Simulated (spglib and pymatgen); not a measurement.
Space group F-43m (No. 216); a = 7.0751 Å, b = 7.0751 Å, c = 7.0751 Å, α = 90.00°, β = 90.00°, γ = 90.00°

| atom | site | symmetry | x | y | z |
|---|---|---|---|---|---|
| Dy | 4a | -43m | 0.0000 | 0.0000 | 0.0000 |
| Cu | 16e | .3m | 0.3760 | 0.3760 | 0.3760 |
| Ag | 4d | -43m | 0.7500 | 0.7500 | 0.7500 |

**Question.** Decompose the zone-centre vibrations into irreducible representations and say which are IR or Raman active.

**Answer.** Point group -43m, 6 atoms in the primitive cell, 18 modes. Γ = A1 + E + T1 + 4T2. Acoustic: T2. IR active: 3T2. Raman active: A1 + E + 3T2. Silent: T1. (Labels as in phonopy's character tables, standard setting.)

Coordinates from mp-1072033 of the Materials Project (computed, not measured). (spglib and pymatgen; tolerance 0.01 Å.)
